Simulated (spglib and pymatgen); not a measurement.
# Tb$_{4}$Bi$_{3}$ structure problem

Space group I-43d (No. 220); a = b = c = 9.3896 Å, α = β = γ = 90.00°

| atom | site | symmetry | x | y | z |
|---|---|---|---|---|---|
| Tb | 16c | .3. | 0.1775 | 0.1775 | 0.1775 |
| Bi | 12b | -4.. | 0.1250 | 0.5000 | 0.2500 |

Q: Which lines does a powder of this crystal give with Mo Kα radiation (λ = 0.71073 Å)?

A: Simulated powder pattern, Mo Kα, λ = 0.71073 Å (kinematic, ideal powder, no thermal factors, no anomalous dispersion; the 30 strongest lines at most, above 1 %, up to 2θ = 45°):

```
2θ (°)  d (Å)  I/Imax (%)             hkl
------  -----  ----------  --------------
10.64   3.833         9.7           (211)
13.75   2.969         100           (310)
16.28   2.509          69           (321)
19.49   2.100          20           (420)
20.45   2.002          14           (332)
21.37   1.917          15           (422)
22.25   1.841          22     (431)+(510)
23.93   1.714         2.3           (521)
25.50   1.610         1.3           (530)
26.98   1.523          36     (532)+(611)
27.70   1.485          14           (620)
28.40   1.449          18           (541)
29.75   1.384         4.4           (631)
30.40   1.355         7.9           (444)
31.04   1.328         2.1     (543)+(710)
31.68   1.302         5.0           (640)
32.30   1.278          24     (721)+(552)
32.90   1.255         6.3           (642)
34.68   1.192         5.0     (651)+(732)
36.92   1.122         3.5           (653)
37.46   1.107         4.3     (822)+(660)
38.00   1.092          12     (743)+(750)
39.05   1.063         5.5           (752)
39.57   1.050         1.7           (840)
40.59   1.024         4.6           (842)
41.09   1.013          17     (921)+(655)
42.08   0.990          10     (851)+(754)
43.05   0.968         4.4     (763)+(932)
43.53   0.958         1.4           (844)
44.94   0.930         4.4  (10 1 1)+(772)
```

The structure is the DFT-relaxed one (GGA, GGA+U or r2SCAN) of Materials Project entry mp-570759. (spglib and pymatgen; tolerance 0.01 Å.)
